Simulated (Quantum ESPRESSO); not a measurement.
```
InK2LiF6
1.0
    0.00000     4.19872     4.19872
    4.19872     0.00000     4.19872
    4.19872     4.19872     0.00000
K Li In F
2 1 1 6
Direct
  0.75000   0.75000   0.75000
  0.25000   0.25000   0.25000
  0.50000   0.50000   0.50000
  0.00000   0.00000   0.00000
  0.74938   0.25062   0.25062
  0.25062   0.74938   0.74938
  0.25062   0.74938   0.25062
  0.74938   0.25062   0.74938
  0.25062   0.25062   0.74938
  0.74938   0.74938   0.25062
```
Geometry: a computed entry of the Materials Project; it was not checked against measured cells. It is K2LiInF6 in Fm-3m; whether this form has been observed was not checked. Stability against distortions was not tested.

A lattice sum over point charges, one formal value an element (K +1, Li +1, In +3, F -1), with no Sternheimer factor, costs far less than a self-consistent run. Taken along the main axis of each site's self-consistent tensor, it gives:

```tsv
site	V along that axis, point charges (a.u.)
F (atoms 5, 6, 7, 8, 9, 10)	0.085
```

Problem. How do the values of a PBE PAW density (pw.x of a modified build of Quantum ESPRESSO, JTH datasets) with the all-electron reconstruction of Petrilli and co-workers compare?

Solution. 
```csv
site,"Vzz, PAW (a.u.)",PAW over point charges
F,0.873,10
```
  Cores are frozen. Against all-electron runs on small test molecules, this scheme's |Vzz| missed by −6 to +4 % (−29 % in KF) on F.
